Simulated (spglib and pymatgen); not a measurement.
Space group I4/mmm (No. 139); a = 3.9072 Å, b = 3.9072 Å, c = 12.0076 Å, α = 90.00°, β = 90.00°, γ = 90.00°

| atom | site | symmetry | x | y | z |
|---|---|---|---|---|---|
| Sm | 4e | 4mm | 0.0000 | 0.0000 | 0.3502 |
| Cu | 2a | 4/mmm | 0.0000 | 0.0000 | 0.0000 |
| O | 4d | -4m2 | 0.0000 | 0.5000 | 0.2500 |
| O | 4c | mmm. | 0.0000 | 0.5000 | 0.0000 |

Question: Compute the powder pattern for Fe Kα radiation (λ = 1.93735 Å).

Answer: Simulated powder pattern, Fe Kα, λ = 1.93735 Å (kinematic, ideal powder, no thermal factors, no anomalous dispersion; the 30 strongest lines at most, above 1 %, up to 2θ = 90°):

```csv
2θ (°),d (Å),I/Imax (%),hkl
30.23,3.715,19,(101)
37.65,3.002,2.6,(004)
40.54,2.796,100,(103)
41.05,2.763,35,(110)
56.52,2.046,1.6,(105)
56.91,2.033,17,(114)
57.90,2.001,7.0,(006)
59.45,1.954,25,(200)
68.14,1.729,4.4,(211)
72.54,1.637,2.3,(204)
73.41,1.621,14,(116)
74.44,1.601,36,(213)
76.16,1.571,6.6,(107)
80.39,1.501,1.4,(008)
87.72,1.398,9.4,(206)
89.05,1.381,8.4,(220)
```

The structure is the DFT-relaxed one (GGA, GGA+U or r2SCAN) of Materials Project entry mp-4210. (spglib and pymatgen; tolerance 0.01 Å.)
